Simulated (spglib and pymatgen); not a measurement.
**Ge(SeO$_{3}$)$_{2}$: a form to analyse**

This cell was written in a non-standard basis with a shifted origin.

```cif
data_Ge2O12Se4
_chemical_formula_sum 'Ge2 O12 Se4'
_space_group_name_H-M_alt 'P 1'
_space_group_IT_number 1
_cell_length_a 8.83494
_cell_length_b 5.07663
_cell_length_c 11.16015
_cell_angle_alpha 63.706
_cell_angle_beta 142.340
_cell_angle_gamma 124.025
loop_
_space_group_symop_operation_xyz
  'x, y, z'
loop_
_atom_site_label
_atom_site_type_symbol
_atom_site_fract_x
_atom_site_fract_y
_atom_site_fract_z
_atom_site_occupancy
Ge1 Ge 0.10893 0.78458 0.10235 1
Ge2 Ge 0.10893 0.78458 0.60235 1
O1 O 0.97571 0.06890 0.88569 1
O2 O 0.43768 0.98055 0.18754 1
O3 O 0.26730 0.98055 0.51716 1
O4 O 0.24215 0.50026 0.31901 1
O5 O 0.95056 0.58861 0.68754 1
O6 O 0.80883 0.50026 0.38569 1
O7 O 0.78018 0.58861 0.01716 1
O8 O 0.25652 0.07202 0.26414 1
O9 O 0.96134 0.49714 0.94056 1
O10 O 0.93294 0.07202 0.44056 1
O11 O 0.28492 0.49714 0.76414 1
O12 O 0.40903 0.06890 0.81901 1
Se1 Se 0.48416 0.47001 0.77663 1
Se2 Se 0.73370 0.09915 0.42807 1
Se3 Se 0.13560 0.47001 0.92807 1
Se4 Se 0.08226 0.09915 0.27663 1
```

Task: Find the space group, the conventional cell and the occupied Wyckoff positions.

Result: Monoclinic, point group 2/m, Pearson symbol mP18; the primitive cell holds 18 atoms. Sites, in one of the equivalent choices of origin:

Space group P2₁/c (No. 14); a = 5.0766 Å, b = 6.8186 Å, c = 8.8349 Å, α = 90.00°, β = 124.03°, γ = 90.00°

```tsv
atom	site	symmetry	x	y	z
Ge	2a	-1	0.0000	0.0000	0.0000
Se	4e	1	0.6854	0.1743	0.2009
O	4e	1	0.7126	0.1618	0.0142
O	4e	1	0.1960	0.9148	0.2436
O	4e	1	0.2843	0.2167	0.0834
```

The structure is the DFT-relaxed one (GGA, GGA+U or r2SCAN) of Materials Project entry mp-1205339. By spglib and pymatgen, symprec 0.01 Å.
